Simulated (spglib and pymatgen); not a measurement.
Space group P-3m1 (No. 164); a = b = 4.638 Å, c = 7.324 Å, α = β = 90.00°, γ = 120.00°

```tsv
atom	site	symmetry	x	y	z
Li	2d	3m.	0.6667	0.3333	0.3509
Li	1b	-3m.	0.0000	0.0000	0.5000
Y	1a	-3m.	0.0000	0.0000	0.0000
Bi	2d	3m.	0.3333	0.6667	0.2474
```

Question: Compute the powder pattern for Cu Kα radiation (λ = 1.54184 Å).

Answer: Simulated powder pattern, Cu Kα, λ = 1.54184 Å (kinematic, ideal powder, no thermal factors, no anomalous dispersion; the 30 strongest lines at most, above 1 %, up to 2θ = 90°):

```tsv
2θ (°)	d (Å)	I/Imax (%)	hkl
12.08	7.324	5.2	(0001)
22.13	4.017	6.9	(1 0 -1 0)
24.30	3.662	14	(0002)
25.29	3.522	100	(0 1 -1 1)+(1 0 -1 1)
33.10	2.706	36	(0 1 -1 2)+(1 0 -1 2)
38.83	2.319	35	(1 1 -2 0)
40.82	2.211	1.6	(1 1 -2 1)
43.37	2.086	26	(1 0 -1 3)+(0 1 -1 3)
45.15	2.008	1.2	(2 0 -2 0)
46.34	1.959	16	(1 1 -2 2)
46.91	1.937	20	(2 0 -2 1)+(0 2 -2 1)
49.80	1.831	5.3	(0004)
51.93	1.761	10	(2 0 -2 2)+(0 2 -2 2)
55.12	1.666	1.2	(0 1 -1 4)+(1 0 -1 4)
59.61	1.551	10	(0 2 -2 3)+(2 0 -2 3)
61.04	1.518	1.0	(2 1 -3 0)
62.48	1.487	17	(1 2 -3 1)+(2 1 -3 1)
64.88	1.437	15	(1 1 -2 4)
66.69	1.402	9.9	(1 2 -3 2)+(2 1 -3 2)
68.14	1.376	7.1	(0 1 -1 5)+(1 0 -1 5)
70.31	1.339	6.3	(3 0 -3 0)
73.45	1.289	12	(2 1 -3 3)+(1 2 -3 3)
75.62	1.257	4.1	(3 0 -3 2)+(0 3 -3 2)
81.29	1.183	4.5	(2 0 -2 5)+(0 2 -2 5)
82.61	1.168	2.7	(0 1 -1 6)+(1 0 -1 6)
83.35	1.160	4.1	(2 2 -4 0)
88.44	1.105	2.9	(2 2 -4 2)
88.85	1.101	7.1	(3 1 -4 1)+(1 3 -4 1)
```

Coordinates from mp-1018782 of the Materials Project (computed, not measured). Analysis: spglib and pymatgen, 0.01 Å.
